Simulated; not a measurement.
**One structure in several materials: (110) film, 6 layers, bare, biaxial strain +1.5 %**

Level of theory: PBE (plane waves to 420 eV, PAW).

Model cells with vacuum, each cut from its own PBE crystal and relaxed in the symmetry of the start; in-plane lattice held, smallest surface cell. Spin was allowed only where a name says so.

Spin-orbit coupling is left out.

```json
[
 {"material": "KBr (rock salt)", "gap (eV)": "…"},
 {"material": "NaF (rock salt)", "gap (eV)": "4.82"},
 {"material": "AgCl (rock salt)", "gap (eV)": "1.02"},
 {"material": "PbSe (rock salt)", "gap (eV)": "0.94"},
 {"material": "NaCl (rock salt)", "gap (eV)": "4.27"},
 {"material": "LiH (rock salt)", "gap (eV)": "3.18"},
 {"material": "PbTe (rock salt)", "gap (eV)": "…"},
 {"material": "LiCl (rock salt)", "gap (eV)": "5.22"},
 {"material": "LiF (rock salt)", "gap (eV)": "6.18"}
]
```

Task: Fill in the missing entries.

Result: 
- KBr (rock salt), gap (eV): 3.79
- PbTe (rock salt), gap (eV): 0.87
